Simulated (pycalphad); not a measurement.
An equivalent pycalphad script:

```python
from pycalphad import Database, equilibrium, calculate, variables as v
import numpy as np
db = Database('COST507.tdb')
comps = ['CR', 'ZN', 'VA']
phases = ['BCC_A2', 'CRZN13', 'CRZN17', 'HCP_ZN', 'LIQUID']
eq = equilibrium(db, comps, phases, {v.X('ZN'): 0.0043, v.T: np.arange(1450, 349, -25), v.P: 101325, v.N: 1}, output=['HM', 'SM'])
```

Source of the numbers: pycalphad with the COST 507 light-alloy database (1999); pressure 1 atm. No gas phase is included, though pure Zn would boil below 1450 K. The database dates from 1999; later assessments differ in places, in temperatures and in the compounds included. Phase fractions are per mole of atoms. Diffusion is slow at the low end, where real alloys seldom reach equilibrium.

Results at three of the temperatures:

```
T = 1125.00 K, P = 101325 Pa, N = 1 mol of atoms
G = -44061 J/mol, H = 23514 J/mol, S = 60.07 J/(mol K)  (SER reference)
chemical potentials (J/mol): Cr -43948, Zn -70191
phase             fraction      x(Cr)      x(Zn)
BCC_A2              0.9956     1.0000   3.86e-05
LIQUID              0.0044     0.0417     0.9583
```

```
T = 1025.00 K, P = 101325 Pa, N = 1 mol of atoms
G = -38206 J/mol, H = 20227 J/mol, S = 57.01 J/(mol K)  (SER reference)
chemical potentials (J/mol): Cr -38107, Zn -61149
phase             fraction      x(Cr)      x(Zn)
BCC_A2              0.9956     1.0000   4.11e-05
LIQUID              0.0044     0.0246     0.9754
```

```
T = 500.00 K, P = 101325 Pa, N = 1 mol of atoms
G = -13204 J/mol, H = 5047 J/mol, S = 36.50 J/(mol K)  (SER reference)
chemical potentials (J/mol): Cr -13161, Zn -23038
phase             fraction      x(Cr)      x(Zn)
BCC_A2              0.9954     1.0000   3.74e-05
CRZN13              0.0046     0.0714     0.9286
```

Changes of the phase set, refined by bisection:

```csv
T (K),phases above,phases below
763.6,bcc + liquid,bcc + CRZN13
```

Database names, with the compositions (at.%) that they take in these runs: CRZN13: Zn 93 Cr 7. BCC_A2 is bcc.
